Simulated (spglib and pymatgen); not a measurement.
# Ti₃(BiO₃)₄ structure problem

```cif
data_Bi16O48Ti12
_chemical_formula_sum 'Ti12 Bi16 O48'
_space_group_name_H-M_alt 'Aea2'
_space_group_IT_number 41
_space_group_name_Hall 'A 2 -2ab'
_cell_length_a 5.42118
_cell_length_b 32.96628
_cell_length_c 5.46459
_cell_angle_alpha 90.000
_cell_angle_beta 90.000
_cell_angle_gamma 90.000
loop_
_atom_site_label
_atom_site_type_symbol
_atom_site_symmetry_multiplicity
_atom_site_Wyckoff_symbol
_atom_site_fract_x
_atom_site_fract_y
_atom_site_fract_z
_atom_site_occupancy
Ti1 Ti 8 b 0.49750 0.12750 0.04660 1
Ti2 Ti 4 a 0.00000 0.00000 0.54080 1
Bi1 Bi 8 b 0.02240 0.28860 0.47360 1
Bi2 Bi 8 b 0.00200 0.43400 0.49830 1
O1 O 8 b 0.29790 0.12370 0.35870 1
O2 O 8 b 0.27550 0.39050 0.29030 1
O3 O 8 b 0.05980 0.31980 0.05200 1
O4 O 8 b 0.42740 0.05850 0.08820 1
O5 O 8 b 0.24580 0.49030 0.32200 1
O6 O 8 b 0.25900 0.24950 0.24690 1
```

**Question.** With the formal charges Ti +4, Bi +3, O -2, give the electrostatic site potentials and the Ewald energy per formula unit.

**Answer.** Ewald energy -718.51 eV per Ti3(BiO3)4 (-69325 kJ/mol). Potentials: Ti (8b) -43.91 V, Ti (4a) -35.53 V, Bi (8b at 0.022, 0.289, 0.474) -40.78 V, Bi (8b at 0.002, 0.434, 0.498) -22.16 V, O (8b at 0.298, 0.124, 0.359) 25.74 V, O (8b at 0.276, 0.391, 0.290) 27.17 V, O (8b at 0.060, 0.320, 0.052) 16.06 V, O (8b at 0.427, 0.058, 0.088) 31.13 V, O (8b at 0.246, 0.490, 0.322) 34.29 V, O (8b at 0.259, 0.249, 0.247) 7.11 V (zero of potential: the cell average). This is the point-charge term alone, without repulsion, polarisation or covalency.

The structure is the DFT-relaxed one (GGA, GGA+U or r2SCAN) of Materials Project entry mp-23427. (spglib and pymatgen; tolerance 0.01 Å.)
